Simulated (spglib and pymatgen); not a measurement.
This cell was written in a non-standard basis with a shifted origin.

```
CELL_PARAMETERS angstrom
      0.00000     0.00000   -11.80220
      2.25353     8.56544    11.80220
      4.50707     0.00000   -11.80220
ATOMIC_POSITIONS crystal
  Cd 0.39427 0.82404 0.97730
  Cd 0.66291 0.66980 0.05442
  Cs 0.52964 0.24762 0.76551
  Cs 0.52754 0.24622 0.26621
  Er 0.52859 0.74692 0.51586
  Er 0.02859 0.74692 0.51586
  Te 0.58593 0.61848 0.58008
  Te 0.62301 0.50670 0.13597
  Te 0.84367 0.98714 0.89575
  Te 0.43417 0.98714 0.89575
  Te 0.21351 0.50670 0.13597
  Te 0.47125 0.87536 0.45164
```

Question: What is the symmetry of this crystal? Give space group, standard cell and sites.

Answer: Orthorhombic, point group mmm, Pearson symbol oS24; the primitive cell holds 12 atoms. Sites, in one of the equivalent choices of origin:

Space group Cmcm (No. 63); a = 4.507 Å, b = 17.131 Å, c = 11.802 Å, α = 90.00°, β = 90.00°, γ = 90.00°

```json
[
 {"atom": "Cs", "site": "4c", "symmetry": "m2m", "x": "0.0000", "y": "0.2497", "z": "0.2500"},
 {"atom": "Er", "site": "4a", "symmetry": "2/m..", "x": "0.0000", "y": "0.0000", "z": "0.0000"},
 {"atom": "Cd", "site": "4c", "symmetry": "m2m", "x": "0.0000", "y": "0.5386", "z": "0.2500"},
 {"atom": "Te", "site": "8f", "symmetry": "m..", "x": "0.0000", "y": "0.6201", "z": "0.0453"},
 {"atom": "Te", "site": "4c", "symmetry": "m2m", "x": "0.0000", "y": "0.0642", "z": "0.7500"}
]
```

Structure: Materials Project mp-12488, relaxed with DFT. By spglib and pymatgen, symprec 0.01 Å.
